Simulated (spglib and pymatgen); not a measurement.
Space group P4₂/mnm (No. 136); a = b = 7.719 Å, c = 4.974 Å, α = β = γ = 90.00°

| atom | site | symmetry | x | y | z |
|---|---|---|---|---|---|
| Sr | 2a | m.mm | 0.0000 | 0.0000 | 0.0000 |
| I | 4f | m.2m | 0.3019 | 0.3019 | 0.0000 |

Question: Generate every atomic position in the conventional cell.

Answer: 6 atoms, in fractional coordinates:

```json
[
 {"atom": "Sr", "x": "0.0000", "y": "0.0000", "z": "0.0000"},
 {"atom": "Sr", "x": "0.5000", "y": "0.5000", "z": "0.5000"},
 {"atom": "I", "x": "0.1981", "y": "0.8019", "z": "0.5000"},
 {"atom": "I", "x": "0.3019", "y": "0.3019", "z": "0.0000"},
 {"atom": "I", "x": "0.6981", "y": "0.6981", "z": "0.0000"},
 {"atom": "I", "x": "0.8019", "y": "0.1981", "z": "0.5000"}
]
```

Structure: Materials Project mp-1187178, relaxed with DFT. By spglib and pymatgen, symprec 0.01 Å.
